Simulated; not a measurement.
DFT, PBE, plane waves, the program's default PAW files, spin-polarised: Gd, supercell, atoms displaced (from the phase in space group 166, mp-570087), 3 atoms, spin-polarised from a ferromagnetic start (7 μB on Gd). Basis and mesh were picked for this test and aren't claimed converged.

* **cell**: 9.15, 9.15, 9.15 Å; 23, 23, 23°
* **distance to the nearest atom**: 3.59 to 3.60 Å
* **task**: single point
* **k mesh**: 6×6×6
* **hamiltonian.xc**: pbe
* **kind of files**: paw
* **scf.occupations.method**: gaussian
* **scf.occupations.width**: 0.2 eV
* **output.forces**: true
* **magnetization.spin_polarized**: true
* **binding of workers (--pin)**: off
* **k-point pools (--kpoint-pools)**: 1
* **memory maximum (--max-ram)**: 8GiB
* **accuracy**: medium (default)
* **basis.precision**: auto (default)
* **basis.xc_grid**: 2 (default)
* **scf.eigensolver.kind**: auto (default)
* **scf.convergence.dr2_threshold**: 1e-07 (default)
* **scf.lower_state_search**: light (default)
* **k-points after symmetry (for each spin)**: 112
* **bands at the start**: 45
* **electrons**: 54
* **plane waves at Γ**: 2003
* **cutoff (eV)**: 420
* **FFT grid**: 25×25×64
* **symmetry operations**: 1

Settings of this run: scf.mixing.algorithm = anderson, scf.mixing.preconditioner = auto, scf.mixing.ndim = 1, scf.algorithm = auto; 4 threads.

```
iteration  dr2 (eV)     Hψ
---------  --------  -----
1           4.66e-1  43734
2           3.57e-1  16313
3           2.83e-1  11078
4           2.20e-1  10087
5           1.70e-1  10896
6           1.30e-1  10160
7           9.89e-2  10080
8           7.55e-2  10901
9           5.69e-2  10160
10          4.28e-2  10080
11          3.20e-2  10234
12          2.39e-2  10764
13          1.78e-2  10168
14          1.31e-2  10080
…                 …      …
28          1.58e-4  10081
29          1.14e-4  10080
30          8.16e-5  10081
31          5.85e-5  10160
32          4.19e-5  10081
33          2.99e-5  10098
34          2.13e-5  10091
35          1.52e-5  10081
…                 …      …
47          2.26e-7  10081
48          1.58e-7  10082
49          1.10e-7  10081
50          7.61e-8  10080
51          5.27e-8  10080
52          3.65e-8  10080
53          2.52e-8  10082
54          8.90e-8  24016
```

It converged after 54 SCF iterations (all cycles of the run, searches included).

Problem. The cycle is slow. Which setting should be changed?

Solution. One answer among several that fit: scf.mixing.ndim = not set (16 SCF iterations (all cycles of the run, searches included)) or scf.mixing.ndim = 16 (16 SCF iterations (all cycles of the run, searches included)) or scf.mixing.ndim = 4 (19 SCF iterations (all cycles of the run, searches included)), all else kept. With more settings changed, the fewest of all runs of this system: scf.mixing.algorithm = auto (default), scf.mixing.ndim = not set, scf.algorithm = direct_min (10). The first change moves the result by: energy under 0.001 meV/atom, forces (largest component) 0.024 meV/Å, magnetization under 0.001 μB/atom, absolute magnetization under 0.001 μB/atom. Counts are of single runs.

Keys are those of the program.
